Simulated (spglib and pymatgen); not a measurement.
Space group I4/mmm (No. 139); a = 4.4020 Å, b = 4.4020 Å, c = 10.2815 Å, α = 90.00°, β = 90.00°, γ = 90.00°

```tsv
atom	site	symmetry	x	y	z
Sr	2a	4/mmm	0.0000	0.0000	0.0000
Ge	4e	4mm	0.0000	0.0000	0.3703
Pd	4d	-4m2	0.0000	0.5000	0.2500
```

### Question
Expand the sites to the full conventional cell.

### Answer
10 atoms, in fractional coordinates:

```
atom       x       y       z
----  ------  ------  ------
Sr    0.0000  0.0000  0.0000
Sr    0.5000  0.5000  0.5000
Ge    0.0000  0.0000  0.3703
Ge    0.0000  0.0000  0.6297
Ge    0.5000  0.5000  0.1297
Ge    0.5000  0.5000  0.8703
Pd    0.0000  0.5000  0.2500
Pd    0.0000  0.5000  0.7500
Pd    0.5000  0.0000  0.2500
Pd    0.5000  0.0000  0.7500
```

The structure is the DFT-relaxed one (GGA, GGA+U or r2SCAN) of Materials Project entry mp-978986. (spglib and pymatgen; tolerance 0.01 Å.)
